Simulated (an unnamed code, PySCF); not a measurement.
Isomers of H6O2Si3. Gas-phase values, no solvent. One relaxed conformer stands for each flexible species; it need not be the lowest. Strings in code marks are SMILES.

Quantity: electronic energy of isomers of H6O2Si3 relative to `O1[SiH2]O[SiH2][SiH2]1`, in kJ/mol. The restricted reference of `O[SiH](O)[SiH]=[SiH2]` is unstable towards unrestricted orbitals.

Level 1: frozen-core MP2/cc-pVTZ // B3LYP-D3(BJ)/def2-TZVP (unnamed code)
Level 2: B3LYP/6-31G* // B3LYP-D3(BJ)/def2-TZVP (PySCF)
Level 3: HF/3-21G // B3LYP-D3(BJ)/def2-TZVP (PySCF)
Level 4: HF/STO-3G // B3LYP-D3(BJ)/def2-TZVP (PySCF)

```json
[
 {"species": "`O[SiH2][Si@@H]1O[SiH2]1` (H–O–Si–Si torsion 178°, O–Si–Si–Si torsion -139°)", "level 1": "291.5", "level 2": "282.7", "level 3": "363.0", "level 4": "347.3"},
 {"species": "`O[SiH](O)[SiH]=[SiH2]`", "level 1": "333.4", "level 2": "330.1", "level 3": "325.0", "level 4": "483.8"},
 {"species": "`O[Si@@H]1O[SiH2][SiH2]1` (H–O–Si–Si torsion 179°)", "level 1": "142.3", "level 2": "139.1", "level 3": "164.7", "level 4": "154.9"}
]
```
